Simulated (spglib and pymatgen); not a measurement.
Simulated powder pattern, Fe Kα, λ = 1.93735 Å (kinematic, ideal powder, no thermal factors, no anomalous dispersion; the 14 strongest lines at most, above 1 %, up to 2θ = 90°):

```csv
2θ (°),I/Imax (%)
25.13,56
27.18,100
28.99,46
29.07,87
38.73,94
41.65,54
44.28,39
45.53,40
46.87,21
50.28,37
51.43,32
51.54,39
53.83,35
70.15,29
```

**Question.** To which candidate does the pattern belong?
(A) HgTe, F-43m (No. 216), a = b = c = 6.5800 Å, α = β = γ = 90.00°
(B) HgTe, P3₁21 (No. 152), a = b = 4.6554 Å, c = 10.4232 Å, α = β = 90.00°, γ = 120.00°
(C) Ca2Hg, Pnma (No. 62), a = 7.7415 Å, b = 5.0065 Å, c = 9.7429 Å, α = β = γ = 90.00°
(D) HgI2, Cmc2₁ (No. 36), a = 4.9659 Å, b = 7.4534 Å, c = 13.9967 Å, α = β = γ = 90.00°

**Answer.** C, Ca2Hg, Pnma (No. 62), a = 7.7415 Å, b = 5.0065 Å, c = 9.7429 Å, α = β = γ = 90.00°

Other candidates: HgI2, DFT-relaxed, Materials Project mp-23173; HgTe, DFT-relaxed, Materials Project mp-2730; HgTe, DFT-relaxed, Materials Project mp-358.

Structure: Materials Project mp-1103139, relaxed with DFT. By spglib and pymatgen, symprec 0.01 Å.
